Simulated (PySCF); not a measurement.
Gas-phase reaction: 2 HCN ⇌ 2 N + C2H2 (acetylene)

Energies from PySCF, thermal terms from the rigid-rotor harmonic-oscillator model, ideal gas at 1 bar. The comparison is the NASA 1993 polynomial table, which mixes measured and estimated data. † marks an energy on the PBE0/def2-TZVP geometry and frequencies; other levels use their own. CCSD(T) freezes the core. 6-31G* has spherical d functions here. Open shells (unrestricted): N (multiplicity 4); the rest are closed-shell singlets. B3LYP is the form with VWN-RPA correlation. CCSD(T) isn't extrapolated to the basis-set limit; its ΔH°(298 K) is 832.4 kJ in def2-SVP and 865.2 kJ in def2-TZVPP. The harmonic model lacks anharmonicity and excited electronic states, which grow with temperature; levels with a mode under 35 cm⁻¹ are left out.

```json
[
 {"level": "table", "ΔH°(298 K), kJ": "903.5", "minus table": "-", "ΔG°(800 K), kJ": "816.7"},
 {"level": "B3LYP/def2-TZVP†", "ΔH°(298 K), kJ": "923.1", "minus table": "19.6", "ΔG°(800 K), kJ": "835.6"},
 {"level": "BLYP/def2-TZVP†", "ΔH°(298 K), kJ": "972.9", "minus table": "69.4", "ΔG°(800 K), kJ": "885.3"},
 {"level": "CCSD(T)/def2-SVP†", "ΔH°(298 K), kJ": "832.4", "minus table": "-71.1", "ΔG°(800 K), kJ": "744.9"},
 {"level": "CCSD(T)/def2-TZVPP†", "ΔH°(298 K), kJ": "865.2", "minus table": "-38.3", "ΔG°(800 K), kJ": "777.6"},
 {"level": "HF/6-31G*", "ΔH°(298 K), kJ": "410.6", "minus table": "-492.9", "ΔG°(800 K), kJ": "323.6"},
 {"level": "PBE0/def2-QZVP†", "ΔH°(298 K), kJ": "900.6", "minus table": "-2.9", "ΔG°(800 K), kJ": "813.1"},
 {"level": "PBE0/def2-SVP†", "ΔH°(298 K), kJ": "899.8", "minus table": "-3.7", "ΔG°(800 K), kJ": "812.2"},
 {"level": "LDA/def2-TZVP†", "ΔH°(298 K), kJ": "1081.6", "minus table": "178.1", "ΔG°(800 K), kJ": "994.0"},
 {"level": "ωB97M-V/def2-TZVP†", "ΔH°(298 K), kJ": "921.0", "minus table": "17.5", "ΔG°(800 K), kJ": "833.4"},
 {"level": "ωB97X-V/def2-TZVP†", "ΔH°(298 K), kJ": "919.9", "minus table": "16.4", "ΔG°(800 K), kJ": "832.4"}
]
```
